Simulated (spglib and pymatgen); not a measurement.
Space group P4/nmm, origin choice 1 (No. 129); a = 4.683 Å, b = 4.683 Å, c = 10.207 Å, α = 90.00°, β = 90.00°, γ = 90.00°

```
atom  site  symmetry       x       y       z
----  ----  --------  ------  ------  ------
Nd      2c       4mm  0.0000  0.5000  0.2331
Ni      2c       4mm  0.5000  0.0000  0.3761
Ni      2a      -4m2  0.0000  0.0000  0.0000
Bi      2c       4mm  0.5000  0.0000  0.1245
Bi      2b      -4m2  0.5000  0.5000  0.5000
```

### Question
Expand the sites to the full conventional cell.

### Answer
10 atoms, in fractional coordinates:

```json
[
 {"atom": "Nd", "x": "0.0000", "y": "0.5000", "z": "0.2331"},
 {"atom": "Nd", "x": "0.5000", "y": "0.0000", "z": "0.7669"},
 {"atom": "Ni", "x": "0.0000", "y": "0.5000", "z": "0.6239"},
 {"atom": "Ni", "x": "0.5000", "y": "0.0000", "z": "0.3761"},
 {"atom": "Ni", "x": "0.0000", "y": "0.0000", "z": "0.0000"},
 {"atom": "Ni", "x": "0.5000", "y": "0.5000", "z": "0.0000"},
 {"atom": "Bi", "x": "0.0000", "y": "0.5000", "z": "0.8755"},
 {"atom": "Bi", "x": "0.5000", "y": "0.0000", "z": "0.1245"},
 {"atom": "Bi", "x": "0.0000", "y": "0.0000", "z": "0.5000"},
 {"atom": "Bi", "x": "0.5000", "y": "0.5000", "z": "0.5000"}
]
```

Coordinates from mp-976277 of the Materials Project (computed, not measured). (spglib and pymatgen; tolerance 0.01 Å.)
